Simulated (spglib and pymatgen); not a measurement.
Space group P2₁/c (No. 14); a = 4.038 Å, b = 6.587 Å, c = 10.145 Å, α = γ = 90.00°, β = 105.37°

```tsv
atom	site	symmetry	x	y	z
Nd	4e	1	0.5803	0.3149	0.3580
P	4e	1	0.0334	0.6618	0.3376
P	4e	1	0.1942	0.3794	0.0458
```

**Question.** Compute the powder pattern for Cu Kα radiation (λ = 1.54184 Å).

**Answer.** Simulated powder pattern, Cu Kα, λ = 1.54184 Å (kinematic, ideal powder, no thermal factors, no anomalous dispersion; the 30 strongest lines at most, above 1 %, up to 2θ = 90°):

```tsv
2θ (°)	d (Å)	I/Imax (%)	hkl
16.22	5.464	11	(011)
22.64	3.927	91	(012)
22.84	3.893	36	(100)
25.18	3.537	42	(-1 0 2)
26.60	3.352	17	(110)
27.07	3.293	43	(020)
28.60	3.121	27	(021)
28.65	3.116	70	(-1 1 2)
30.59	2.922	35	(013)
35.30	2.543	83	(-1 2 1)
35.71	2.514	18	(120)
35.77	2.510	100	(112)
36.75	2.445	29	(004)
37.91	2.374	15	(-1 0 4)
38.87	2.317	12	(023)
40.39	2.233	41	(-1 1 4)
42.18	2.142	14	(031)
45.34	2.000	24	(-2 0 2)
46.24	1.963	16	(024)
48.78	1.867	18	(210)
49.76	1.833	15	(131)
50.09	1.821	34	(033)
53.61	1.710	11	(-2 2 2)
54.25	1.691	17	(-1 2 5)
58.31	1.583	12	(016)
60.83	1.523	18	(-1 4 1)
64.04	1.454	11	(-2 0 6)
64.71	1.441	12	(-2 3 3)
66.78	1.401	17	(231)
76.61	1.244	10	(-1 1 8)
```

The structure is the DFT-relaxed one (GGA, GGA+U or r2SCAN) of Materials Project entry mp-1209849. By spglib and pymatgen, symprec 0.01 Å.
